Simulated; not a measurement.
terbium atom (Tb), sextet (typed; the unrestricted solution is spin-contaminated) (core potentials on Tb). Base run: R2SCAN/def2-SV(P).

The program was given this input:
Input for the program:
```yaml
crystal:
  periodic: [false, false, false]
  atoms:
    - {symbol: Tb, position_ang: [0.00000000, 0.00000000, 0.00000000]}
basis:
  gaussian:
    orbitals: def2-SV_P_.json
hamiltonian:
  xc: r2scan
magnetization: {spin_polarized: true, initial_magnetization: 5}
```
The basis file holds def2-SV(P) in the JSON format of the Basis Set Exchange.

Each row names what was changed in the base input (with any setting that the change needs).

```csv
change,ΔE vs base (µEh),outcome
base,0.0,converged
"final_grid = 14, 28, 59",-,cut at the time limit
accuracy = high,-,cut at the time limit
lower_state_search = light,-,cut at the time limit
lower_state_search = off,0.0,converged
fitting.mean_field = cc-pVTZ-JKFIT,-,input refused
```

- fitting.mean_field = cc-pVTZ-JKFIT: ended with `Error: cc-pvtz-jkfit.bse: the basis set cc-pVTZ-JKFIT has no functions for Tb`
